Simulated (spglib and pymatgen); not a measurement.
Zr$_{5}$GeSb$_{3}$ structure problem

An unreduced description of a crystal follows.

```cif
data_Ge2Sb6Zr10
_chemical_formula_sum 'Ge2 Sb6 Zr10'
_space_group_name_H-M_alt 'P 1'
_space_group_IT_number 1
_cell_length_a 5.87722
_cell_length_b 10.46715
_cell_length_c 8.66138
_cell_angle_alpha 65.560
_cell_angle_beta 90.000
_cell_angle_gamma 124.159
loop_
_space_group_symop_operation_xyz
  'x, y, z'
loop_
_atom_site_label
_atom_site_type_symbol
_atom_site_fract_x
_atom_site_fract_y
_atom_site_fract_z
_atom_site_occupancy
Ge1 Ge 0.44506 0.48822 0.98500 1
Ge2 Ge 0.94506 0.48822 0.98500 1
Sb1 Sb 0.30089 0.09405 0.98500 1
Sb2 Sb 0.80089 0.09405 0.37917 1
Sb3 Sb 0.19506 0.48822 0.59083 1
Sb4 Sb 0.69506 0.48822 0.37917 1
Sb5 Sb 0.08923 0.88239 0.59083 1
Sb6 Sb 0.58923 0.88239 0.98500 1
Zr1 Zr 0.77839 0.82155 0.31833 1
Zr2 Zr 0.61173 0.15488 0.65166 1
Zr3 Zr 0.43112 0.22428 0.24894 1
Zr4 Zr 0.45900 0.75216 0.72106 1
Zr5 Zr 0.95900 0.75216 0.98500 1
Zr6 Zr 0.19506 0.48822 0.24894 1
Zr7 Zr 0.11173 0.15488 0.65166 1
Zr8 Zr 0.27839 0.82155 0.31833 1
Zr9 Zr 0.93112 0.22428 0.98500 1
Zr10 Zr 0.69506 0.48822 0.72106 1
```

Task: Reduce this cell to its standard setting and name the space group.

Result: Hexagonal, point group 6/mmm, Pearson symbol hP18; the primitive cell holds 18 atoms. Sites, in one of the equivalent choices of origin:

Space group P6₃/mcm (No. 193); a = b = 8.661 Å, c = 5.877 Å, α = β = 90.00°, γ = 120.00°

```
atom  site  symmetry       x       y       z
----  ----  --------  ------  ------  ------
Zr      4d       3.2  0.3333  0.6667  0.0000
Zr      6g       m2m  0.2639  0.2639  0.2500
Ge      2b      -3.m  0.0000  0.0000  0.0000
Sb      6g       m2m  0.6058  0.6058  0.2500
```

The structure is the DFT-relaxed one (GGA, GGA+U or r2SCAN) of Materials Project entry mp-1189075. Analysis: spglib and pymatgen, 0.01 Å.
